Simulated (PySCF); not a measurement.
Gas-phase reaction: 3 GeCl3 + CCl → 3 GeCl2 + CCl4

Energies from PySCF (xtb for GFN2), thermal terms from the rigid-rotor harmonic-oscillator model, ideal gas at 1 bar. † marks an energy on the PBE0/def2-TZVP geometry and frequencies; other levels use their own. MP2 and CCSD(T) freeze the core. Open shells (unrestricted): GeCl3 (multiplicity 2), CCl (multiplicity 2, electronic degeneracy 4); the rest are closed-shell singlets. GFN2 has no spin-polarisation term. Spin-orbit splitting is ignored; it lowers the true energy and changes the entropy of CCl. B3LYP is the form with VWN-RPA correlation. Ge: all electrons, no relativistic terms. GeCl3: computed as isolated molecules; such fragments, hydroxides, amides, oligomers or adducts are transient or little studied in the gas. MP2 isn't extrapolated to the basis-set limit; its ΔH°(298 K) is -261.3 kJ in def2-SVP and -272.8 kJ in def2-TZVPP. CCSD(T) isn't extrapolated to the basis-set limit. The harmonic model lacks anharmonicity and excited electronic states, which grow with temperature; levels with a mode under 35 cm⁻¹ are left out.

ΔH° and ΔS° at 298 K: B3LYP/def2-TZVP† -282 kJ, -37 J/K; BLYP/def2-TZVP† -300 kJ, -37 J/K; CCSD(T)/def2-SVP† -258 kJ, -37 J/K; GFN2-xTB -484 kJ, -57 J/K; M06-2X/def2-TZVP† -220 kJ, -37 J/K; MP2/def2-SVP† -261 kJ, -37 J/K.

Problem. With the heat capacities included, give log10 K (1 bar) at 600, 800, 1000, 1800, 2500 K from B3LYP/def2-TZVP†, BLYP/def2-TZVP†, CCSD(T)/def2-SVP†, GFN2-xTB, M06-2X/def2-TZVP†, MP2/def2-SVP†.

Solution. 
```json
[
 {"T (K)": "600", "B3LYP/def2-TZVP†": "22.5", "BLYP/def2-TZVP†": "24.1", "CCSD(T)/def2-SVP†": "20.4", "GFN2-xTB": "39.0", "M06-2X/def2-TZVP†": "17.1", "MP2/def2-SVP†": "20.7"},
 {"T (K)": "800", "B3LYP/def2-TZVP†": "16.3", "BLYP/def2-TZVP†": "17.4", "CCSD(T)/def2-SVP†": "14.7", "GFN2-xTB": "28.4", "M06-2X/def2-TZVP†": "12.2", "MP2/def2-SVP†": "14.9"},
 {"T (K)": "1000", "B3LYP/def2-TZVP†": "12.5", "BLYP/def2-TZVP†": "13.5", "CCSD(T)/def2-SVP†": "11.3", "GFN2-xTB": "22.0", "M06-2X/def2-TZVP†": "9.3", "MP2/def2-SVP†": "11.4"},
 {"T (K)": "1800", "B3LYP/def2-TZVP†": "5.8", "BLYP/def2-TZVP†": "6.3", "CCSD(T)/def2-SVP†": "5.1", "GFN2-xTB": "10.6", "M06-2X/def2-TZVP†": "4.0", "MP2/def2-SVP†": "5.2"},
 {"T (K)": "2500", "B3LYP/def2-TZVP†": "3.4", "BLYP/def2-TZVP†": "3.8", "CCSD(T)/def2-SVP†": "2.9", "GFN2-xTB": "6.6", "M06-2X/def2-TZVP†": "2.1", "MP2/def2-SVP†": "3.0"}
]
```
